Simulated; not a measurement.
Input and output of a self-consistent single point for Mg2ZnO3 (P1, 6 atoms in the cell) (unnamed code).

Method: PBE0 (plane waves, PAW; the unnamed code).

```yaml
crystal:
  lattice:
    - [3.03300, 0.00000, 0.00000]
    - [-1.51650, 2.62665, 0.00000]
    - [0.00000, 0.00000, 7.40332]
  atoms:
    - { symbol: Mg, position: [0.33453, 0.69425, 0.66257] }
    - { symbol: Mg, position: [0.68778, 0.34603, 0.34076] }
    - { symbol: Zn, position: [0.99738, 0.98112, 0.99393] }
    - { symbol: O, position: [0.33558, 0.65889, 0.16883] }
    - { symbol: O, position: [0.63927, 0.30254, 0.82950] }
    - { symbol: O, position: [0.00545, 0.01717, 0.50441] }
```

Reference input (self-consistent single point, DFT, HSE06, plane waves, default PAW files): basis.ecutwfc = 420 eV; kpoints.mp_grid.grid = 5 5 2; hamiltonian.xc = hse06; hamiltonian.pseudopotentials = {kind: paw}, with the files named one by one; scf.occupations.method = fermi_dirac; scf.occupations.width = 0.05 eV. This run's input differs from it in these lines:

Input for the unnamed code:
```diff
@@ -17,3 +17,3 @@
 hamiltonian:
-  xc: hse06
+  xc: pbe0
   pseudopotentials:
```

Output (repeated stretches shortened):

```
   [... inner SCF lines left out ...]
SCF 1 stopped early in 2 iterations: F = -8874.711248 eV  dr2 = 3.04e-4
Functional: x = 0.75 pbe(κ = 0.804, μ = 0.2195149727645171) + 0.25 exact, c = pbe(β = 0.06672455060314922)
Exchange kernel: α = 0.2500, full range, Wigner–Seitz truncation, v(0) = 7081.9370 eV·Å³, q-mesh 5×5×2, nearest image of the exchange supercell L = 14.81 Å, …
SCF 2 stopped early in 7 iterations: F = -8875.648485 eV  dr2 = 2.69e-6
hybrid outer 1: dexx = +2.658e-2 eV, tail = 1.51e-4 eV
Exchange kernel: α = 0.2500, full range, Wigner–Seitz truncation, v(0) = 7081.9370 eV·Å³, q-mesh 5×5×2, nearest image of the exchange supercell L = 14.81 Å, …
SCF 3 converged in 5 iterations: F = -8875.647825 eV  dr2 = 6.41e-9
hybrid outer 2: dexx = +1.442e-6 eV, tail = 6.96e-8 eV, Δε = 4.69e-3 eV (about 1.66e-4 eV left of the loop's levels), ΔF = 6.22e-3 eV/Å (tail 9.25e-4)
hybrid SCF converged: 2 outer / 12 inner (+2 warm-up), last move |dexx| = 1.44e-6 eV, tail = 6.96e-8 eV
Stability not checked (fock_operator)
Free energy (F): -8875.647825 eV
Frozen-core exchange: fock
Internal energy: -8875.647825 eV  (E = F + TS)
E sigma→0 (E₀):  -8875.647825 eV
Fermi energy:    9.590012 eV
--- Forces (eV/Å), atoms counted from 1 ---
  atom   1  Mg     0.14138341    -0.51674914     0.57325768
  atom   2  Mg    -0.21531979    -0.05440119    -1.15034281
  atom   3  Zn    -0.11838044     0.02314169     0.65231227
  atom   4  O      0.03794732     0.08997474     0.49668302
  atom   5  O      0.11831413     0.52671584    -0.35803159
  atom   6  O      0.03602722    -0.06871425    -0.21388333
--- Stress (GPa, compression-positive) ---
       -5.993808       0.062294       0.399128
        0.062295      -5.634651       0.598409
        0.399128       0.598410      -5.397432
  P = ⅓ Tr σ = -5.6753 GPa (-56.753 kbar)
  The stress holds the Pulay correction. Without it, at fixed plane waves, as pw.x and ABINIT print it: P = -6.2141 GPa
```

The run converged, with 14 iterations in all over 3 SCF loops. Against the reference run the pressure moves little (-5.67 to -5.68 GPa), the largest force moves little (1.168 to 1.172 eV/Å) and the gap on the mesh goes from 4.418 to 5.147 eV.

The starting cell comes from a database of computed structures (which also holds hypothetical and non-ambient phases and stackings), without a prior relaxation at this level. Its atoms were displaced at random from the sites of space group no. 164. With a pressure of about -6 GPa the cell is away from its equilibrium volume at this level. Forces in this geometry exceed 1 eV/Å. The unnamed code's pressure includes its estimate of the finite-basis (Pulay) stress. Without the estimate this run gives -6.21 GPa.

Cost on one core of a shared machine: roughly 2 min.
